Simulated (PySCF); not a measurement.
Gas-phase reaction: SbH₃ + 5 Cl ⇌ SbCl₅ + 3 H

Computed with PySCF (xtb for GFN2) and rigid-rotor harmonic-oscillator thermochemistry at 1 bar. † marks an energy on the PBE0/def2-TZVP geometry and frequencies; other levels use their own. CCSD(T) freezes the core. Open shells (unrestricted): Cl (multiplicity 2, electronic degeneracy 6), H (multiplicity 2); the rest are closed-shell singlets. GFN2 has no spin-polarisation term. Spin-orbit splitting is ignored; it lowers the true energy and changes the entropy of Cl. Sb: scalar-relativistic def2 core potential, no spin-orbit coupling. CCSD(T) isn't extrapolated to the basis-set limit. The harmonic model lacks anharmonicity and excited electronic states, which grow with temperature; levels with a mode under 35 cm⁻¹ are left out. Soft modes under 120 cm⁻¹ make the harmonic entropy rough for SbCl₅.

ΔH° and ΔS° at 298 K: CCSD(T)/def2-SVP† -322 kJ, -325 J/K; GFN2-xTB -493 kJ, -297 J/K; HF/def2-TZVP† -191 kJ, -325 J/K; PBE/def2-TZVP† -555 kJ, -325 J/K; PBE0/def2-QZVP† -515 kJ, -325 J/K.

### Question
With the heat capacities included, give log10 K (1 bar) at 600, 1000, 1800, 2000, 2500 K from CCSD(T)/def2-SVP†, GFN2-xTB, HF/def2-TZVP†, PBE/def2-TZVP†, PBE0/def2-QZVP†.

### Answer
```tsv
T (K)	CCSD(T)/def2-SVP†	GFN2-xTB	HF/def2-TZVP†	PBE/def2-TZVP†	PBE0/def2-QZVP†
600	11.5	27.8	0.1	31.8	28.3
1000	0.8	11.2	-6.0	13.0	10.9
1800	-6.0	0.3	-9.8	0.7	-0.4
2000	-6.9	-1.0	-10.3	-0.8	-1.8
2500	-8.3	-3.4	-11.1	-3.5	-4.3
```
